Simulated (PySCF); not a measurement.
Gas-phase reaction: H2 + 5 CH3SiH + CCl4 = 3 (CH3)2Si + 2 SiH2Cl2

Computed with PySCF and rigid-rotor harmonic-oscillator thermochemistry at 1 bar. † marks an energy on the PBE0/def2-TZVP geometry and frequencies; other levels use their own. CCSD(T) freezes the core. 6-31G* has spherical d functions here. All species are closed-shell singlets. B3LYP is the form with VWN-RPA correlation. No R ln 2 is added for the mirror-image form of (CH3)2Si. CH3SiH, (CH3)2Si: computed as isolated molecules; such fragments, hydroxides, amides, oligomers or adducts are transient or little studied in the gas. CCSD(T) isn't extrapolated to the basis-set limit; its ΔH°(298 K) is -1081.4 kJ in def2-SVP and -1128.0 kJ in def2-TZVPP. The harmonic model lacks anharmonicity and excited electronic states, which grow with temperature; levels with a mode under 35 cm⁻¹ are left out. Internal rotation in CH3SiH, (CH3)2Si is treated as a harmonic vibration of one conformer, which makes the entropy rough.

| level | ΔE electronic, kJ | ΔH°(298 K), kJ | ΔS°(298 K), J/K | ΔG°(2000 K), kJ |
|---|---|---|---|---|
| B3LYP/6-31G* | -1136 | -1079 | -264 | -541 |
| CCSD(T)/def2-TZVPP† | -1183 | -1128 | -281 | -558 |
| HF/6-31G* | -1203 | -1143 | -246 | -639 |
| PBE/def2-SVP | -1137 | -1083 | -289 | -498 |
| PBE0/def2-QZVP† | -1212 | -1157 | -281 | -588 |
| r2SCAN/def2-TZVP† | -1235 | -1180 | -281 | -611 |
| LDA/def2-TZVP† | -1207 | -1152 | -281 | -583 |
| ωB97M-V/def2-TZVP† | -1190 | -1135 | -281 | -565 |
ΔH° is lowest at r2SCAN/def2-TZVP† and highest at B3LYP/6-31G*. No reference value is set beside these.
